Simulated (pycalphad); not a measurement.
CALPHAD calculation (pycalphad, COST 507 light-alloy database (1999)), 1 atm. The database dates from 1999; later assessments differ in places, in temperatures and in the compounds included. Phase fractions are per mole of atoms.

Problem. Compare equilibrium and Scheil-Gulliver solidification of Al-31.7Sn-3.002Zn (wt.%).

Solution. Both start at the liquidus, 884 K. In full equilibrium the last liquid goes at 490 K (range 394 K), and at 460 K the alloy holds fcc + bct (Sn). With no diffusion in the solid (Scheil-Gulliver, steps of 2 K) the liquid lasts to an invariant point at 471 K (range 413 K), where the last 0.07 of it freezes; the solid then holds fcc 0.89, bct (Sn) 0.10, hcp (Zn) 0.01.

```json
[
 {"last step ahead of the change, T (K)": "884", "liquid left there": "1.00", "liquid composition there (wt.%)": "31.7 Sn, 3.0 Zn", "solids forming below it": "fcc"},
 {"last step ahead of the change, T (K)": "482", "liquid left there": "0.11", "liquid composition there (wt.%)": "94.8 Sn, 4.9 Zn", "solids forming below it": "bct (Sn) + fcc"},
 {"last step ahead of the change, T (K)": "471", "liquid left there": "0.07", "liquid composition there (wt.%)": "91.8 Sn, 7.9 Zn", "solids forming below it": "bct (Sn) + fcc + hcp (Zn)"}
]
```
Solids once formed stay as they are in this model, so peritectic reactions do not proceed; the changes are located to one step.
